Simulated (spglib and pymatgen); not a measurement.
**SrTiSi$_{2}$O$_{7}$: one structure**

An unreduced description of a crystal follows.

```
CELL_PARAMETERS angstrom
     -1.49131    -9.30265     4.85991
    -11.89990    -7.91503     3.40457
      5.17048    -7.20376     1.32471
ATOMIC_POSITIONS crystal
  O  0.34763 0.32783 0.17355
  O  0.34763 0.52081 0.67355
  O  0.59303 0.39811 0.05133
  O  0.97033 0.86297 0.61244
  O  0.97033 0.36297 0.11244
  O  0.34667 0.82831 0.17451
  O  0.34667 0.02129 0.67451
  O  0.47033 0.60772 0.86244
  O  0.47033 0.11822 0.36244
  O  0.59303 0.20513 0.55133
  O  0.47033 0.75154 0.36244
  O  0.47033 0.97440 0.86244
  O  0.59399 0.89763 0.05037
  O  0.59399 0.70465 0.55037
  Si 0.92033 0.77953 0.63744
  Si 0.02033 0.22953 0.08744
  Si 0.02033 0.94641 0.58744
  Si 0.92033 0.49641 0.13744
  Sr 0.47033 0.41418 0.86244
  Sr 0.47033 0.31176 0.36244
  Ti 0.47033 0.72202 0.86244
  Ti 0.47033 0.00392 0.36244
```

**Question.** Find the space group, the conventional cell and the occupied Wyckoff positions.

**Answer.** Orthorhombic, point group mmm, Pearson symbol oS44; the primitive cell holds 22 atoms. Sites, in one of the equivalent choices of origin:

Space group Cmcm (No. 63); a = 5.411 Å, b = 14.692 Å, c = 7.148 Å, α = β = γ = 90.00°

```
atom  site  symmetry       x       y       z
----  ----  --------  ------  ------  ------
Sr      4c       m2m  0.0000  0.1988  0.2500
Ti      4c       m2m  0.0000  0.1090  0.7500
Si      8f       m..  0.0000  0.6084  0.0250
O       4c       m2m  0.0000  0.6386  0.2500
O       4c       m2m  0.0000  0.0052  0.2500
O      16h         1  0.2498  0.3465  0.0616
O       4b     2/m..  0.0000  0.5000  0.0000
```

Structure: Materials Project mp-559208, relaxed with DFT. Analysis: spglib and pymatgen, 0.01 Å.
